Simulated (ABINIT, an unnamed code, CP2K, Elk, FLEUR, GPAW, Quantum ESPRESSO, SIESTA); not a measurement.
## Code comparison for AgI (F-43m, 2 atoms in the cell)

Self-consistent single point, at a second geometry (lattice scaled by 0.98). First geometry:

```yaml
crystal:
  lattice:
    - [0.00000, 3.25000, 3.25000]
    - [3.25000, 0.00000, 3.25000]
    - [3.25000, 3.25000, 0.00000]
  atoms:
    - { symbol: Ag, position: [0.00000, 0.00000, 0.00000] }
    - { symbol: I, position: [0.25000, 0.25000, 0.25000] }
```

Shared settings, as the unnamed code writes them: kpoints.mp_grid.grid = 9 9 9; scf.occupations.method = fermi_dirac; scf.occupations.width = 0.0037 Ry. Potentials and cutoffs stand in the table.

```csv
code,model,ΔF from the first geometry (meV/atom),pressure (GPa),gap on the mesh (eV),cutoff
CP2K,"PBE, GPW, TZVP-MOLOPT-SR-GTH basis, GTH-PBE potentials (GTH_POTENTIALS)",47.4,5.20,1.336,grid 500 Ry
FLEUR,"PBE, all-electron FLAPW (FLEUR), scalar-relativistic valence",37.4,–,1.340,Kmax 4.5 1/bohr
SIESTA,"GGA PBE, numerical atomic orbitals TZP, PseudoDojo PBE standard norm-conserving potentials (rewritten from UPF to PSML)",13.6,2.54,1.523,grid 350 Ry
Quantum ESPRESSO,"PBE, PSlibrary PAW (PBE) pseudopotentials",39.4,3.92,1.332,50 Ry
unnamed code,"PBE, default PAW files",37.1,4.22,1.341,default
ABINIT,"PBE, norm-conserving pseudopotentials (PseudoDojo nc-sr-05 PBE standard)",35.6,4.08,1.335,41 Ha
GPAW,"PBE, GPAW PAW datasets PBE (gpaw-data 1.0.1)",40.9,4.60,1.338,600 eV
Elk,"PBE, all-electron FP-LAPW, Elk's shipped species files, APW+lo basis with extra local orbitals",–,–,1.310,rgkmax 7.5
```

For Quantum ESPRESSO (by 0.5 GPa) the energy change implies a higher mean pressure, against the two pressures, than for the other programs: a sign of finite-basis (Pulay) stress.

A dash marks a value that a program does not give, or that is left out as unsure.

Gaps are read on the mesh.

On the unnamed code's run: spin-orbit coupling is off.

The spread over the programs that give each value: ΔF from the first geometry within 33.8 meV/atom; pressure within 2.66 GPa; gap on the mesh within 0.213 eV.

CP2K and SIESTA use small atom-centred bases, whose incompleteness enters pressures, forces and empty levels differently from a plane-wave cutoff. FLEUR and Elk treat all electrons, but the usual bases taken here (sphere radii, linearisation, local orbitals, empty states) were not tested for convergence, so the values are no reference for the others. The unnamed code's pressure is given at a fixed set of plane waves, as the other plane-wave codes print theirs; with its correction for the finite basis it is 4.26 GPa. In the pressure, CP2K (by 1.04) and SIESTA (by 1.61) lie more than 1 GPa from the median of the plane-wave programs. In the gap, SIESTA (by 0.187) lies more than 0.12 eV from the median of the plane-wave programs.

The starting cell has typed, rounded lattice constants, without a prior relaxation at this level. For this run, on top of that: lattice scaled by 0.98.

Keys are those of the unnamed code.
